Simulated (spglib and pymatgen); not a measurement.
Na2FePCO7 in P2₁/m

```cif
data_C2Fe2Na4O14P2
_chemical_formula_sum 'Na4 Fe2 P2 C2 O14'
_space_group_name_H-M_alt 'P21/m'
_space_group_IT_number 11
_space_group_name_Hall '-P 2yb'
_cell_length_a 5.26414
_cell_length_b 6.57680
_cell_length_c 9.05256
_cell_angle_alpha 90.000
_cell_angle_beta 91.321
_cell_angle_gamma 90.000
loop_
_atom_site_label
_atom_site_type_symbol
_atom_site_symmetry_multiplicity
_atom_site_Wyckoff_symbol
_atom_site_fract_x
_atom_site_fract_y
_atom_site_fract_z
_atom_site_occupancy
Na1 Na 4 f 0.76260 0.00400 0.22630 1
Fe1 Fe 2 e 0.21430 0.75000 0.35720 1
P1 P 2 e 0.28280 0.25000 0.42740 1
C1 C 2 e 0.27320 0.75000 0.08140 1
O1 O 2 e 0.68990 0.25000 0.05490 1
O2 O 2 e 0.04840 0.75000 0.14100 1
O3 O 2 e 0.46110 0.75000 0.18150 1
O4 O 4 f 0.20360 0.05910 0.33850 1
O5 O 2 e 0.15250 0.25000 0.58040 1
O6 O 2 e 0.57880 0.25000 0.45450 1
```

Task: Do the factor-group analysis of the Γ-point phonons.

Result: Point group 2/m, 24 atoms in the primitive cell, 72 modes. Γ = 22Ag + 14Bg + 14Au + 22Bu. Acoustic: Au + 2Bu. IR active: 13Au + 20Bu. Raman active: 22Ag + 14Bg. Silent: none. (Labels as in phonopy's character tables, standard setting.)

Structure: Materials Project mp-1176399, relaxed with DFT. (spglib and pymatgen; tolerance 0.01 Å.)
